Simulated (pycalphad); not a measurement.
# Effect of Ti content in Ta-Ti

Source of the numbers: pycalphad with the COST 507 light-alloy database (1999); pressure 1 atm. The data set is of 1999 and partly superseded. Amounts are mole fractions of atoms. Kinetics are ignored, which matters at the lower temperatures.

| alloy | liquidus (K) | first solid | solidus (K) | phases at 575 K |
|---|---|---|---|---|
| Ta-16.33Ti (at.%) | 3030 | BCC_A2 | 2820 | BCC_A2 0.92, HCP_A3 0.08 |
| Ta-48.98Ti (at.%) | 2540 | BCC_A2 | 2344 | BCC_A2 0.56, HCP_A3 0.44 |
| Ta-65.3Ti (at.%) | 2337 | BCC_A2 | 2200 | HCP_A3 0.62, BCC_A2 0.38 |

BCC_A2 is bcc; HCP_A3 is hcp.
